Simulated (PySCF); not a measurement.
Gas-phase reaction: 2 vinylsilane + CH3SiH3 = 3 SiH2 + CH3C(CH3)2CH3

Computed with PySCF and rigid-rotor harmonic-oscillator thermochemistry at 1 bar. † marks an energy on the PBE0/def2-TZVP geometry and frequencies; other levels use their own. 6-31G* has spherical d functions here. All species are closed-shell singlets. B3LYP is the form with VWN-RPA correlation.

BLYP/def2-TZVP† gives ΔH°(298 K) = 485 kJ.

Problem. What do r2SCAN/def2-TZVP†, ωB97M-V/def2-TZVP†, B3LYP/6-31G* give?

Solution. r2SCAN/def2-TZVP†: 533 kJ; ωB97M-V/def2-TZVP†: 466 kJ; B3LYP/6-31G*: 444 kJ. For scale, ΔH°(298 K) is 485 kJ at this level, 466 kJ at ωB97M-V/def2-TZVP†, and runs from 319 to 533 kJ over the 18 levels computed.
